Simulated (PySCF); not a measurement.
Gas-phase reaction: 2 BaCl = BaCl₂ + Ba

Method: PySCF energies plus ideal-gas RRHO corrections (1 bar). The comparison is the NASA 1993 polynomial table, which mixes measured and estimated data. S°(298 K) at PBE0/def2-TZVP differs from the NASA 1993 table for BaCl₂ (-5 J/mol/K); whether the harmonic model or the table's entry is off was not settled. † marks an energy on the PBE0/def2-TZVP geometry and frequencies. CCSD(T) freezes the core. Open shells (unrestricted): BaCl (multiplicity 2); the rest are closed-shell singlets. Ba: scalar-relativistic def2 core potential, no spin-orbit coupling. CCSD(T) isn't extrapolated to the basis-set limit; its ΔH°(298 K) is -41.4 kJ in def2-SVP and -35.5 kJ in def2-TZVPP. The harmonic model lacks anharmonicity and excited electronic states, which grow with temperature; levels with a mode under 35 cm⁻¹ are left out. Soft modes under 120 cm⁻¹ make the harmonic entropy rough for BaCl₂. The table's entry may be an old estimate for BaCl, BaCl₂ (not checked at source).

log10 K (1 bar standard state):

```
T (K)  table  BLYP/def2-TZVP†  CCSD(T)/def2-SVP†  CCSD(T)/def2-TZVPP†  M06-2X/def2-TZVP†
-----  -----  ---------------  -----------------  -------------------  -----------------
500      2.6              1.0                2.9                  2.3                3.3
1000     0.8             -0.1                0.9                  0.6                1.0
1400     0.3             -0.4                0.3                  0.1                0.4
1600     0.2             -0.5                0.1                 -0.1                0.2
2500    -0.1             -0.7               -0.3                 -0.4               -0.2
```
Ten kJ in ΔG° is worth 1.04 decades in K at 500 K and 0.21 at 2500 K.
